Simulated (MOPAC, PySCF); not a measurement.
C$_{2}$H$_{5}$Br$_{3}$Sn, SMILES `C[CH2][Sn]([Br])([Br])[Br]` (C–C–Sn–Br torsion 60°), neutral singlet in the gas phase. 

Z-matrix (Å, degrees):
```
C
H 1 1.1005
H 1 1.1005 2 108.46
C 1 1.5240 2 113.10 3 -126.31
H 4 1.1010 1 111.67 2 -178.67
H 4 1.1011 5 107.94 1 -123.12
H 4 1.1029 5 107.58 6 -115.83
Sn 1 2.1705 2 104.99 3 111.86
Br 8 2.5068 1 112.92 2 -56.63
Br 8 2.5104 1 110.07 2 -177.57
Br 8 2.5105 1 110.05 2 64.30
```
Charge 0, multiplicity 1.

All levels are single points at this geometry (B3LYP-D3(BJ)/def2-SVP); Pople sets use spherical d functions. Orbital energies aren't observables, and empty levels follow the basis.

PM7 in MOPAC gives gap (eV) = 8.90.

Task: Estimate the gap (eV) from each of these levels: B3LYP-D3(BJ)/def2-TZVP in PySCF; PBE-D3(BJ)/def2-TZVP in PySCF; B3LYP/6-311+G** (LANL2DZ on Br, Sn) in PySCF; PBE/6-31G* (LANL2DZ on Sn) in PySCF; AM1 in MOPAC.

Result: 
| level | gap (eV) |
|---|---|
| B3LYP-D3(BJ)/def2-TZVP in PySCF | 5.16 |
| PBE-D3(BJ)/def2-TZVP in PySCF | 3.65 |
| B3LYP/6-311+G** (LANL2DZ on Br, Sn) in PySCF | 5.20 |
| PBE/6-31G* (LANL2DZ on Sn) in PySCF | 3.74 |
| AM1 in MOPAC | 6.98 |
